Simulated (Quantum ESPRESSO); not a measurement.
# Band energies of Ca3AsCl3

```
CELL_PARAMETERS angstrom
      5.75617     0.00000     0.00000
      0.00000     5.75617     0.00000
      0.00000     0.00000     5.75617
ATOMIC_POSITIONS crystal
  Cl 0.50000 0.00000 0.50000
  Cl 0.00000 0.50000 0.50000
  Cl 0.50000 0.50000 0.00000
  Ca 0.50000 0.00000 0.00000
  Ca 0.00000 0.50000 0.00000
  Ca 0.00000 0.00000 0.50000
  As 0.00000 0.00000 0.00000
```

norm-conserving LDA (Quantum ESPRESSO, 80 Ry, scalar-relativistic); path ΓXMΓRX,MR; energies in eV from the valence-band maximum.

| k (1/Å) | point | band 29 | band 30 | band 31 | band 32 | band 33 | band 34 | band 35 | band 36 |
|---|---|---|---|---|---|---|---|---|---|
| 0.00 | Γ | -3.17 | -3.17 | 0.00 | 0.00 | 0.00 | 1.64 | 1.64 | 1.64 |
| 0.27 |  | -3.24 | -3.24 | -0.82 | -0.28 | -0.28 | 1.76 | 2.36 | 2.36 |
| 0.55 | X | -3.31 | -3.31 | -1.41 | -0.47 | -0.47 | 1.92 | 3.10 | 3.28 |
| 0.73 |  | -3.37 | -3.17 | -1.37 | -0.72 | -0.60 | 2.24 | 3.23 | 3.33 |
| 1.09 | M | -3.57 | -2.97 | -1.31 | -1.31 | -0.89 | 3.54 | 3.64 | 3.64 |
| 1.48 |  | -3.34 | -3.12 | -0.98 | -0.77 | -0.52 | 2.32 | 2.59 | 2.72 |
| 1.86 | Γ | -3.17 | -3.17 | 0.00 | 0.00 | 0.00 | 1.64 | 1.64 | 1.64 |
| 2.18 |  | -3.19 | -3.19 | -0.80 | -0.50 | -0.50 | 2.22 | 2.22 | 2.33 |
| 2.34 |  | -3.17 | -3.17 | -1.15 | -0.82 | -0.82 | 2.76 | 2.76 | 2.89 |
| 2.65 |  | -3.04 | -3.04 | -1.26 | -1.20 | -1.20 | 3.79 | 3.79 | 3.79 |
| 2.81 | R | -3.01 | -3.01 | -1.24 | -1.24 | -1.24 | 3.98 | 3.98 | 3.98 |
| 2.96 |  | -3.06 | -3.02 | -1.25 | -1.24 | -1.18 | 3.75 | 3.81 | 3.83 |
| 3.27 |  | -3.27 | -3.13 | -1.32 | -0.98 | -0.77 | 2.62 | 3.38 | 3.42 |
| 3.58 | X | -3.31 | -3.31 | -1.41 | -0.47 | -0.47 | 1.92 | 3.10 | 3.28 |
| 3.58 | M | -3.57 | -2.97 | -1.31 | -1.31 | -0.89 | 3.54 | 3.64 | 3.64 |
| 3.76 |  | -3.37 | -2.98 | -1.29 | -1.29 | -0.98 | 3.59 | 3.59 | 3.60 |
| 4.13 | R | -3.01 | -3.01 | -1.24 | -1.24 | -1.24 | 3.98 | 3.98 | 3.98 |

The LDA gap is direct, 1.64 eV at Γ.

Spin-orbit splittings are left out.

Geometry of the Materials Project entry, not relaxed at this level.

The structure is a Materials Project entry; no match was found in the copy of COD used, and its stability was not checked.
